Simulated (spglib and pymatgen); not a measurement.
An unreduced description of a crystal follows.

```
Tb3Se2NO
1.0
   -1.25356     0.00000     9.68467
   14.35096     0.00000     9.68467
    6.54870     1.96952     9.68467
N O Se Tb
2 2 4 6
Direct
  0.53780   0.93844   0.07028
  0.96736   0.13464   0.07028
  0.85655   0.57235   0.07028
  0.64861   0.50073   0.07028
  0.19061   0.24861   0.07028
  0.40789   0.40758   0.07028
  0.09727   0.66550   0.07028
  0.31455   0.82447   0.07028
  0.58984   0.64510   0.07028
  0.91532   0.42798   0.07028
  0.72981   0.23419   0.07028
  0.77535   0.83889   0.07028
  0.03590   0.99265   0.07028
  0.46926   0.08043   0.07028
```

Determine the space group and list the independent atoms.

Monoclinic, point group 2/m, Pearson symbol mS28; the primitive cell holds 14 atoms. Sites, in one of the equivalent choices of origin:

Space group C2/m (No. 12); a = 15.6045 Å, b = 3.9390 Å, c = 9.7655 Å, α = γ = 90.00°, β = 97.38°

```json
[
 {"atom": "Tb", "site": "4i", "symmetry": "m", "x": "0.3914", "y": "0.0000", "z": "0.0542"},
 {"atom": "Tb", "site": "4i", "symmetry": "m", "x": "0.0439", "y": "0.0000", "z": "0.2606"},
 {"atom": "Tb", "site": "4i", "symmetry": "m", "x": "0.1976", "y": "0.0000", "z": "0.6749"},
 {"atom": "Se", "site": "4i", "symmetry": "m", "x": "0.2121", "y": "0.0000", "z": "0.1501"},
 {"atom": "Se", "site": "4i", "symmetry": "m", "x": "0.3710", "y": "0.0000", "z": "0.5263"},
 {"atom": "N", "site": "4i", "symmetry": "m", "x": "0.0981", "y": "0.0000", "z": "0.8129"},
 {"atom": "O", "site": "4i", "symmetry": "m", "x": "0.0358", "y": "0.5000", "z": "0.1398"}
]
```

Coordinates from mp-1104046 of the Materials Project (computed, not measured). By spglib and pymatgen, symprec 0.01 Å.
